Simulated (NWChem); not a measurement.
# C$_{2}$H$_{2}$BrCl; SMILES C=C(Cl)Br

All runs: NWChem. The geometry was optimised at PBE0/def2-SVP. Level: PBE0/def2-SVP with SMD (1 M gas to 1 M solution), gas-phase geometry.

```
solvent          dielectric constant  solvation free energy (kcal/mol)  cavity-dispersion-structure term (kcal/mol)  dipole in solution (D)
---------------  -------------------  --------------------------------  -------------------------------------------  ----------------------
water                           78.4                               0.2                                          2.0                    1.76
chloroform                      4.71                              -4.0                                         -2.6                    1.62
benzene                         2.27                              -3.7                                         -2.7                    1.48
ethanol                         24.9                              -3.3                                         -1.6                    1.74
ethyl acetate                   5.99                              -3.4                                         -1.9                    1.65
ethylene glycol                 40.2                              -1.3                                          0.4                    1.75
```
